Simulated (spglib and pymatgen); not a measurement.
# LiFeCl₄ structure problem

Space group P2₁/c (No. 14); a = 7.059 Å, b = 6.478 Å, c = 12.809 Å, α = γ = 90.00°, β = 93.16°

```tsv
atom	site	symmetry	x	y	z
Li	4e	1	0.8570	0.4868	0.1302
Fe	4e	1	0.2961	0.6766	0.1014
Cl	4e	1	0.4307	0.1737	0.3107
Cl	4e	1	0.0675	0.8183	0.1901
Cl	4e	1	0.6910	0.1805	0.0527
Cl	4e	1	0.1854	0.3621	0.0654
```

Task: List the strongest reflections for neutron radiation (λ = 1.5401 Å).

Result: Simulated powder pattern, neutron, λ = 1.5401 Å (kinematic, ideal powder, no thermal factors, coherent scattering alone; the 30 strongest lines at most, above 1 %, up to 2θ = 90°):

```csv
2θ (°),I/Imax (%),hkl
18.58,18,(110)
19.23,14,(102)
19.48,17,(012)
27.51,94,(-1 1 3)+(020)
29.58,59,(202)
31.16,61,(014)
31.31,57,(121)
31.46,57,(-2 1 2)
40.83,12,(222)
48.63,100,(-1 3 3)+(-2 0 6)
53.29,49,(216)
53.57,44,(323)
53.86,48,(410)
56.78,24,(-2 2 6)+(040)
57.59,16,(008)
57.77,31,(135)
58.14,33,(-3 3 1)
58.32,18,(-4 0 4)
58.80,19,(-1 2 7)
58.98,16,(141)
59.16,17,(-3 2 5)
74.77,26,(129)
75.24,28,(343)
75.72,27,(-5 2 3)+(522)
77.95,29,(-1 5 3)+(-3 1 9)
79.62,13,(-2 1 10)
82.28,12,(531)+(-5 3 2)
85.45,16,(418)
85.84,16,(525)+(-5 2 6)
86.22,18,(612)
```

The structure is the DFT-relaxed one (GGA, GGA+U or r2SCAN) of Materials Project entry mp-1210931. Worked out with spglib and pymatgen to 0.01 Å.
